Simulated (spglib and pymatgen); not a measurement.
**Ca3GdAl8: one structure**

```yaml
crystal:
  lattice:
    - [2.83745, 1.63820, 9.18396]
    - [-2.83745, 1.63820, 9.18396]
    - [0.00000, -3.27640, 9.18396]
  atoms:
    - { symbol: Ca, position: [0.37510, 0.37510, 0.37510] }
    - { symbol: Ca, position: [0.99993, 0.99993, 0.99993] }
    - { symbol: Ca, position: [0.50000, 0.50000, 0.50000] }
    - { symbol: Gd, position: [0.87503, 0.87503, 0.87503] }
    - { symbol: Al, position: [0.43745, 0.43745, 0.93710] }
    - { symbol: Al, position: [0.43745, 0.93710, 0.43745] }
    - { symbol: Al, position: [0.93710, 0.43745, 0.43745] }
    - { symbol: Al, position: [0.93750, 0.93750, 0.43840] }
    - { symbol: Al, position: [0.93750, 0.43840, 0.93750] }
    - { symbol: Al, position: [0.43840, 0.93750, 0.93750] }
    - { symbol: Al, position: [0.18767, 0.18767, 0.18767] }
    - { symbol: Al, position: [0.68753, 0.68753, 0.68753] }
```

**Question.** Give the reciprocal lattice vectors (with 2π) and the volume of the Brillouin zone.

**Answer.** rows in 1/Å:
```
 1.1072   0.6392   0.2280
-1.1072   0.6392   0.2280
 0.0000  -1.2785   0.2280
```

Zone volume 0.9684 Å⁻³.

**Question.** Reduce the Γ-centred 10×10×10 Monkhorst–Pack mesh by symmetry and time reversal: how many points are left?

**Answer.** 116 of 1000.

Coordinates from mp-1228401 of the Materials Project (computed, not measured). Analysis: spglib and pymatgen, 0.01 Å.
